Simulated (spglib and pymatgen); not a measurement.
Simulated powder pattern, Cu Kα, λ = 1.54184 Å (kinematic, ideal powder, no thermal factors, no anomalous dispersion; the 14 strongest lines at most, above 1 %, up to 2θ = 90°):

```json
[
 {"2θ (°)": "14.71", "I/Imax (%)": "47"},
 {"2θ (°)": "20.81", "I/Imax (%)": "24"},
 {"2θ (°)": "20.90", "I/Imax (%)": "26"},
 {"2θ (°)": "25.58", "I/Imax (%)": "38"},
 {"2θ (°)": "29.66", "I/Imax (%)": "100"},
 {"2θ (°)": "33.20", "I/Imax (%)": "78"},
 {"2θ (°)": "36.51", "I/Imax (%)": "43"},
 {"2θ (°)": "36.68", "I/Imax (%)": "38"},
 {"2θ (°)": "42.35", "I/Imax (%)": "34"},
 {"2θ (°)": "42.55", "I/Imax (%)": "33"},
 {"2θ (°)": "50.13", "I/Imax (%)": "39"},
 {"2θ (°)": "50.22", "I/Imax (%)": "80"},
 {"2θ (°)": "50.39", "I/Imax (%)": "35"},
 {"2θ (°)": "54.84", "I/Imax (%)": "25"}
]
```

Problem. To which candidate does the pattern belong?
A) SnSe, Fm-3m (No. 225), a = b = c = 6.0209 Å, α = β = γ = 90.00°
B) IrO2, P4₂/mnm (No. 136), a = b = 4.5053 Å, c = 3.1767 Å, α = β = γ = 90.00°
C) ZnSe, F-43m (No. 216), a = b = c = 5.6649 Å, α = β = γ = 90.00°
D) Ir3Se8, R-3, hexagonal axes (No. 148), a = b = 8.5373 Å, c = 10.3856 Å, α = β = 90.00°, γ = 120.00°

Solution. D, Ir3Se8, R-3, hexagonal axes (No. 148), a = b = 8.5373 Å, c = 10.3856 Å, α = β = 90.00°, γ = 120.00°

Other candidates: SnSe, DFT-relaxed, Materials Project mp-2693; ZnSe, DFT-relaxed, Materials Project mp-1190; IrO2, DFT-relaxed, Materials Project mp-2723.

The structure is the DFT-relaxed one (GGA, GGA+U or r2SCAN) of Materials Project entry mp-9888. By spglib and pymatgen, symprec 0.01 Å.
